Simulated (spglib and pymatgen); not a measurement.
# Ge3N4 structure problem

A powder of Ge3N4 is trigonal.

Simulated powder pattern, Cu Kα, λ = 1.54184 Å (kinematic, ideal powder, no thermal factors, no anomalous dispersion; the 18 strongest lines at most, above 1 %, up to 2θ = 90°):

```csv
2θ (°),I/Imax (%)
19.45,71
21.61,32
25.01,24
29.23,84
32.64,88
33.29,94
36.65,100
39.49,66
40.93,51
48.57,23
54.25,16
58.59,35
60.89,39
61.69,37
62.48,13
65.15,34
68.08,16
75.40,15
```

**Question.** What lattice and cell parameters give these lines?

**Answer.** Centring P, a = b = 8.223 Å, c = 5.946 Å, α = β = 90.00°, γ = 120.00°. Lines: 19.45° (1 0 -1 1), 21.61° (1 1 -2 0), 25.01° (2 0 -2 0), 29.23° (2 0 -2 1), 32.64° (1 0 -1 2), 33.29° (2 1 -3 0), 36.65° (2 1 -3 1)+(3 -1 -2 1), 39.49° (2 0 -2 2), 40.93° (3 0 -3 1), 48.57° (4 -1 -3 1)+(3 1 -4 1), 54.25° (4 -2 -2 2)+(2 2 -4 2), 58.59° (3 2 -5 1)+(5 -2 -3 1), 60.89° (3 0 -3 3), 61.69° (5 -1 -4 1)+(4 1 -5 1), 62.48° (0004), 65.15° (3 2 -5 2)+(5 -2 -3 2), 68.08° (4 1 -5 2)+(5 -1 -4 2), 75.40° (5 -2 -3 3)+(3 2 -5 3). The structure behind the pattern has space group P31c (No. 159); the lines alone need not fix it.

Structure: Materials Project mp-672289, relaxed with DFT. Analysis: spglib and pymatgen, 0.01 Å.
